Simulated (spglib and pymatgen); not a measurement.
Space group P-4m2 (No. 115); a = 3.8997 Å, b = 3.8997 Å, c = 5.5341 Å, α = 90.00°, β = 90.00°, γ = 90.00°

| atom | site | symmetry | x | y | z |
|---|---|---|---|---|---|
| Mg | 1c | -4m2 | 0.5000 | 0.5000 | 0.5000 |
| Zn | 1a | -4m2 | 0.0000 | 0.0000 | 0.0000 |
| S | 2g | 2mm. | 0.0000 | 0.5000 | 0.2376 |

In a 2×2×2 supercell of the conventional cell, repeated periodically, the Mg atom at (0.5000, 0.5000, 0.5000) of the first cell is removed; no atom relaxes.

### Question
Which space group has the crystal after this change?

### Answer
Tetragonal, point group -42m (order 8, from 8), Pearson symbol tP31. Geometry alone; nothing is said of energy. Sites in one of the equivalent settings:

Space group P-4m2 (No. 115); a = 7.799 Å, b = 7.799 Å, c = 11.068 Å, α = 90.00°, β = 90.00°, γ = 90.00°

| atom | site | symmetry | x | y | z |
|---|---|---|---|---|---|
| Mg | 1d | -4m2 | 0.0000 | 0.0000 | 0.5000 |
| Mg | 2g | 2mm. | 0.0000 | 0.5000 | 0.0000 |
| Mg | 2g | 2mm. | 0.0000 | 0.5000 | 0.5000 |
| Mg | 1b | -4m2 | 0.5000 | 0.5000 | 0.0000 |
| Mg | 1c | -4m2 | 0.5000 | 0.5000 | 0.5000 |
| Zn | 8l | 1 | 0.2500 | 0.2500 | 0.2500 |
| S | 4j | .m. | 0.0000 | 0.2500 | 0.1312 |
| S | 4j | .m. | 0.2500 | 0.0000 | 0.3688 |
| S | 4k | .m. | 0.5000 | 0.2500 | 0.1312 |
| S | 4k | .m. | 0.2500 | 0.5000 | 0.3688 |

Structure: Materials Project mp-1221929, relaxed with DFT. Analysis: spglib and pymatgen, 0.01 Å.
